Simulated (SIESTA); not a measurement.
SIESTA 5.4.2, DFT, PBE, numerical atomic orbitals DZP, PseudoDojo PBE standard norm-conserving (rewritten from UPF to PSML): CaCl2 (from the phase in space group 60, mp-571642) (Cl8Ca4), 12 atoms. Basis and mesh were picked for this test and aren't claimed converged.

```yaml
cell: 6.30, 7.66, 6.94 Å; 90, 90, 90°
task: scf
k mesh: 4×4×4
PAO.BasisSize: DZP
PAO.EnergyShift: 0.01 Ry
MeshCutoff: 300 Ry
ElectronicTemperature: 300 K
MaxSCFIterations: 200
SCF.DM.Tolerance: 0.0001
Diag.ParallelOverK: true
SolutionMethod: diagon (default)
Diag.Algorithm: Divide-and-Conquer (default)
SCF.H.Tolerance: 0.001 eV (default)
k-points: 44
basis_orbitals: 140
electrons: 96
real_space_mesh: 72×80×80
```

Settings of this run: SCF.Mixer.Method = linear, SCF.Mixer.Weight = 0.25, SCF.Mixer.History = 6, SCF.Mix.First = true, SCF.Mix = Hamiltonian; 2 ranks.

| iteration | FreeEng (eV) | dDmax | dHmax (eV) |
|---|---|---|---|
| 1 | -7799.670002 | 1.687315 | 3.248702 |
| 2 | -7800.084709 | 0.037555 | 2.170327 |
| 3 | -7800.225129 | 0.019959 | 1.466963 |
| 4 | -7800.276163 | 0.010675 | 1.000708 |
| 5 | -7800.296206 | 0.005911 | 0.687565 |
| 6 | -7800.304656 | 0.003884 | 0.475054 |
| 7 | -7800.308425 | 0.002649 | 0.329655 |
| 8 | -7800.310175 | 0.001819 | 0.229537 |
| 9 | -7800.311010 | 0.001255 | 0.160255 |
| 10 | -7800.311417 | 0.000915 | 0.112127 |
| 11 | -7800.311616 | 0.000692 | 0.078592 |
| 12 | -7800.311716 | 0.000521 | 0.055168 |
| 13 | -7800.311766 | 0.000390 | 0.038775 |
| 14 | -7800.311791 | 0.000292 | 0.027285 |
| 15 | -7800.311803 | 0.000218 | 0.019219 |
| 16 | -7800.311810 | 0.000163 | 0.013551 |
| 17 | -7800.311813 | 0.000121 | 0.009563 |
| 18 | -7800.311815 | 0.000091 | 0.006755 |
| 19 | -7800.311816 | 0.000069 | 0.004776 |
| 20 | -7800.311816 | 0.000054 | 0.003379 |
| 21 | -7800.311817 | 0.000042 | 0.002394 |
| 22 | -7800.311817 | 0.000033 | 0.001697 |
| 23 | -7800.311817 | 0.000025 | 0.001204 |
| 24 | -7800.311817 | 0.000020 | 0.000855 |

It converged after 24 SCF iterations.

**Question.** Which change of one setting makes this cycle converge in far fewer steps?

**Answer.** Several could match; the one computed here: SCF.Mixer.Method = Pulay (8 SCF iterations) or SCF.Mixer.Method = Broyden (10 SCF iterations), all else kept. The first change moves the result by: energy equal as printed, forces (largest component) 0.024 meV/Å, pressure under 0.001 GPa. Counts are of single runs.
